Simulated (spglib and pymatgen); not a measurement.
**Cr2B3 in Cmcm**

Space group Cmcm (No. 63); a = 2.912 Å, b = 18.100 Å, c = 2.931 Å, α = 90.00°, β = 90.00°, γ = 90.00°

```csv
atom,site,symmetry,x,y,z
Cr,4c,m2m,0.0000,0.4284,0.2500
Cr,4c,m2m,0.0000,0.7024,0.2500
B,4c,m2m,0.0000,0.0237,0.2500
B,4c,m2m,0.0000,0.1191,0.2500
B,4c,m2m,0.0000,0.1731,0.7500
```

Question: Decompose the zone-centre vibrations into irreducible representations and say which are IR or Raman active.

Answer: Point group mmm, 10 atoms in the primitive cell, 30 modes. Γ = 5Ag + 5B1g + 5B3g + 5B1u + 5B2u + 5B3u. Acoustic: B1u + B2u + B3u. IR active: 4B1u + 4B2u + 4B3u. Raman active: 5Ag + 5B1g + 5B3g. Silent: none. (Labels as in phonopy's character tables, standard setting.)

Coordinates from mp-12054 of the Materials Project (computed, not measured). Analysis: spglib and pymatgen, 0.01 Å.
